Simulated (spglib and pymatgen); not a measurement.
```cif
data_Os4Sb4Te4
_chemical_formula_sum 'Sb4 Te4 Os4'
_space_group_name_H-M_alt 'P21/c'
_space_group_IT_number 14
_space_group_name_Hall '-P 2ybc'
_cell_length_a 6.66095
_cell_length_b 6.56269
_cell_length_c 6.73301
_cell_angle_alpha 90.000
_cell_angle_beta 113.573
_cell_angle_gamma 90.000
loop_
_atom_site_label
_atom_site_type_symbol
_atom_site_symmetry_multiplicity
_atom_site_Wyckoff_symbol
_atom_site_fract_x
_atom_site_fract_y
_atom_site_fract_z
_atom_site_occupancy
Sb1 Sb 4 e 0.85998 0.13936 0.11482 1
Te1 Te 4 e 0.34678 0.36536 0.18246 1
Os1 Os 4 e 0.72407 0.49922 0.20493 1
```

Problem. Decompose the zone-centre vibrations into irreducible representations and say which are IR or Raman active.

Solution. Point group 2/m, 12 atoms in the primitive cell, 36 modes. Γ = 9Ag + 9Bg + 9Au + 9Bu. Acoustic: Au + 2Bu. IR active: 8Au + 7Bu. Raman active: 9Ag + 9Bg. Silent: none. (Labels as in phonopy's character tables, standard setting.)

Coordinates from mp-1103213 of the Materials Project (computed, not measured). By spglib and pymatgen, symprec 0.01 Å.
